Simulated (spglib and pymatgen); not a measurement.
**PrLuSe3 in Cmcm**

Space group Cmcm (No. 63); a = 4.033 Å, b = 13.097 Å, c = 9.948 Å, α = 90.00°, β = 90.00°, γ = 90.00°

| atom | site | symmetry | x | y | z |
|---|---|---|---|---|---|
| Pr | 4c | m2m | 0.0000 | 0.2520 | 0.2500 |
| Lu | 4a | 2/m.. | 0.0000 | 0.0000 | 0.0000 |
| Se | 4c | m2m | 0.0000 | 0.0844 | 0.7500 |
| Se | 8f | m.. | 0.0000 | 0.6418 | 0.0610 |

In the conventional cell, repeated periodically, the Lu atom at (0.0000, 0.0000, 0.0000) of the first cell is removed; no atom relaxes.

Q: Give the symmetry of the changed crystal and its independent sites.

A: Monoclinic, point group 2/m (order 4, from 8), Pearson symbol mP19. (No energy is implied.) Sites in one of the equivalent settings:

Space group P2/m (No. 10); a = 9.948 Å, b = 4.033 Å, c = 13.097 Å, α = β = γ = 90.00°

```json
[
 {"atom": "Pr", "site": "2n", "symmetry": "m", "x": "0.7500", "y": "0.5000", "z": "0.2480"},
 {"atom": "Pr", "site": "2m", "symmetry": "m", "x": "0.2500", "y": "0.0000", "z": "0.2520"},
 {"atom": "Lu", "site": "1d", "symmetry": "2/m", "x": "0.5000", "y": "0.0000", "z": "0.0000"},
 {"atom": "Se", "site": "2n", "symmetry": "m", "x": "0.2500", "y": "0.5000", "z": "0.4156"},
 {"atom": "Se", "site": "2m", "symmetry": "m", "x": "0.7500", "y": "0.0000", "z": "0.0844"},
 {"atom": "Se", "site": "2m", "symmetry": "m", "x": "0.5610", "y": "0.0000", "z": "0.3582"},
 {"atom": "Se", "site": "2n", "symmetry": "m", "x": "0.4390", "y": "0.5000", "z": "0.1418"},
 {"atom": "Se", "site": "2n", "symmetry": "m", "x": "0.0610", "y": "0.5000", "z": "0.1418"},
 {"atom": "Se", "site": "2m", "symmetry": "m", "x": "0.0610", "y": "0.0000", "z": "0.6418"},
 {"atom": "Lu", "site": "1f", "symmetry": "2/m", "x": "0.0000", "y": "0.5000", "z": "0.5000"},
 {"atom": "Lu", "site": "1h", "symmetry": "2/m", "x": "0.5000", "y": "0.5000", "z": "0.5000"}
]
```

The structure is the DFT-relaxed one (GGA, GGA+U or r2SCAN) of Materials Project entry mp-13326. Analysis: spglib and pymatgen, 0.01 Å.
